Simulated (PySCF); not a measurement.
Gas-phase reaction: 2 SbH3 + 3 C4H6 (butadiene) = Sb2 + 4 C3H6 (propylene)

Method: PySCF energies (xtb for GFN2) plus ideal-gas RRHO corrections (1 bar). † marks an energy on the PBE0/def2-TZVP geometry and frequencies; other levels use their own. MP2 and CCSD(T) freeze the core. All species are closed-shell singlets. B3LYP is the form with VWN-RPA correlation. Sb: scalar-relativistic def2 core potential, no spin-orbit coupling. MP2 isn't extrapolated to the basis-set limit; its ΔH°(298 K) is -337.2 kJ in def2-SVP and -324.3 kJ in def2-TZVPP. CCSD(T) isn't extrapolated to the basis-set limit; its ΔH°(298 K) is -292.0 kJ in def2-SVP and -266.2 kJ in def2-TZVPP. The harmonic model lacks anharmonicity and excited electronic states, which grow with temperature; levels with a mode under 35 cm⁻¹ are left out. Internal rotation in C4H6 (butadiene), C3H6 (propylene) is treated as a harmonic vibration of one conformer, which makes the entropy rough.

| level | ΔE electronic, kJ | ΔH°(298 K), kJ | ΔS°(298 K), J/K | ΔG°(2000 K), kJ |
|---|---|---|---|---|
| B3LYP/def2-TZVP† | -313 | -249 | 19 | -240 |
| CCSD(T)/def2-SVP† | -356 | -292 | 19 | -283 |
| GFN2-xTB | -398 | -318 | 21 | -300 |
| HF/def2-TZVP† | -296 | -232 | 19 | -223 |
| M06-2X/def2-TZVP† | -321 | -257 | 19 | -248 |
| MP2/def2-SVP† | -401 | -337 | 19 | -328 |
| PBE0/def2-QZVP† | -332 | -268 | 19 | -259 |
| PBE0/def2-SVP† | -337 | -273 | 19 | -264 |
| r2SCAN/def2-TZVP† | -313 | -249 | 19 | -240 |
| LDA/def2-TZVP† | -310 | -246 | 19 | -237 |
ΔH° is lowest at MP2/def2-SVP† and highest at HF/def2-TZVP†. No reference value is set beside these.
